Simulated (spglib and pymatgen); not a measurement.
## CsMgCl3: a form to analyse

A powder of CsMgCl3 is hexagonal.

Simulated powder pattern, Fe Kα, λ = 1.93735 Å (kinematic, ideal powder, no thermal factors, no anomalous dispersion; the 18 strongest lines at most, above 1 %, up to 2θ = 90°):

| 2θ (°) | I/Imax (%) |
|---|---|
| 25.33 | 55 |
| 30.81 | 35 |
| 35.73 | 14 |
| 36.53 | 24 |
| 40.30 | 100 |
| 40.84 | 9.4 |
| 48.52 | 7.0 |
| 51.57 | 13 |
| 52.02 | 23 |
| 54.79 | 7.1 |
| 59.27 | 6.0 |
| 61.69 | 11 |
| 64.19 | 20 |
| 68.30 | 20 |
| 70.17 | 8.3 |
| 76.17 | 15 |
| 78.57 | 13 |
| 86.73 | 6.0 |

Q: Index the lines and give the lattice centring and cell parameters.

A: Centring P, a = 7.293 Å, b = 7.293 Å, c = 6.182 Å, α = 90.00°, β = 90.00°, γ = 120.00°. Lines: 25.33° (1 0 -1 1), 30.81° (1 1 -2 0), 35.73° (2 0 -2 0), 36.53° (0002), 40.30° (2 0 -2 1), 40.84° (1 0 -1 2), 48.52° (1 1 -2 2), 51.57° (2 1 -3 1), 52.02° (2 0 -2 2), 54.79° (3 0 -3 0), 59.27° (1 0 -1 3), 61.69° (2 1 -3 2), 64.19° (2 2 -4 0), 68.30° (2 0 -2 3), 70.17° (3 1 -4 1), 76.17° (2 2 -4 2), 78.57° (4 0 -4 1), 86.73° (3 2 -5 1). The structure behind the pattern has space group P6₃/mmc (No. 194); the lines alone need not fix it.

Structure: Materials Project mp-23004, relaxed with DFT. (spglib and pymatgen; tolerance 0.01 Å.)
